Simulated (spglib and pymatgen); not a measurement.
```cif
data_Ag9Cl18Y3
_chemical_formula_sum 'Y3 Ag9 Cl18'
_space_group_name_H-M_alt 'R-3 :H'
_space_group_IT_number 148
_space_group_name_Hall '-R 3'
_cell_length_a 6.88426
_cell_length_b 6.88426
_cell_length_c 18.45748
_cell_angle_alpha 90.000
_cell_angle_beta 90.000
_cell_angle_gamma 120.000
loop_
_atom_site_label
_atom_site_type_symbol
_atom_site_symmetry_multiplicity
_atom_site_Wyckoff_symbol
_atom_site_fract_x
_atom_site_fract_y
_atom_site_fract_z
_atom_site_occupancy
Y1 Y 3 a 0.00000 0.00000 0.00000 1
Ag1 Ag 6 c 0.00000 0.00000 0.19736 1
Ag2 Ag 3 b 0.00000 0.00000 0.50000 1
Cl1 Cl 18 f 0.01693 0.31772 0.08497 1
```

Q: List the strongest reflections for neutron radiation (λ = 1.5401 Å).

A: Simulated powder pattern, neutron, λ = 1.5401 Å (kinematic, ideal powder, no thermal factors, coherent scattering alone; the 30 strongest lines at most, above 1 %, up to 2θ = 90°):

| 2θ (°) | d (Å) | I/Imax (%) | hkl |
|---|---|---|---|
| 15.60 | 5.673 | 5.5 | (1 0 -1 1) |
| 17.69 | 5.008 | 4.9 | (0 1 -1 2) |
| 28.99 | 3.076 | 11 | (0006) |
| 29.71 | 3.004 | 100 | (1 1 -2 3)+(2 -1 -1 3) |
| 35.82 | 2.504 | 11 | (0 2 -2 4) |
| 39.23 | 2.294 | 54 | (1 1 -2 6)+(2 -1 -1 6) |
| 44.70 | 2.025 | 7.6 | (3 -1 -2 4)+(2 1 -3 4) |
| 45.60 | 1.987 | 58 | (3 0 -3 0) |
| 47.20 | 1.923 | 7.7 | (3 -2 -1 5)+(1 2 -3 5) |
| 51.79 | 1.763 | 7.3 | (1 0 -1 10) |
| 51.83 | 1.762 | 36 | (1 1 -2 9)+(2 -1 -1 9) |
| 54.94 | 1.669 | 16 | (0 3 -3 6)+(3 0 -3 6) |
| 55.37 | 1.657 | 28 | (4 -2 -2 3)+(2 2 -4 3) |
| 55.75 | 1.647 | 4.9 | (1 3 -4 1)+(4 -3 -1 1) |
| 60.09 | 1.538 | 8.1 | (0 0 0 12) |
| 61.69 | 1.502 | 23 | (4 -2 -2 6)+(2 2 -4 6) |
| 65.27 | 1.428 | 6.5 | (2 1 -3 10)+(3 -1 -2 10) |
| 66.51 | 1.404 | 5.5 | (1 1 -2 12)+(2 -1 -1 12) |
| 71.48 | 1.318 | 18 | (4 -2 -2 9)+(2 2 -4 9) |
| 71.92 | 1.311 | 12 | (3 2 -5 4)+(5 -2 -3 4) |
| 73.80 | 1.283 | 5.2 | (2 3 -5 5)+(5 -3 -2 5) |
| 74.45 | 1.273 | 29 | (1 4 -5 3)+(4 1 -5 3) |
| 77.40 | 1.232 | 13 | (4 -3 -1 10)+(1 3 -4 10) |
| 78.55 | 1.216 | 28 | (0 3 -3 12)+(3 0 -3 12) |
| 79.98 | 1.198 | 29 | (4 1 -5 6)+(1 4 -5 6) |
| 83.22 | 1.160 | 7.6 | (4 0 -4 10) |
| 83.30 | 1.159 | 21 | (2 -1 -1 15)+(1 1 -2 15) |
| 83.67 | 1.154 | 7.5 | (0 5 -5 4) |
| 84.31 | 1.147 | 18 | (3 3 -6 0) |
| 89.01 | 1.099 | 24 | (1 4 -5 9)+(4 1 -5 9) |

The structure is the DFT-relaxed one (GGA, GGA+U or r2SCAN) of Materials Project entry mp-35906. (spglib and pymatgen; tolerance 0.01 Å.)
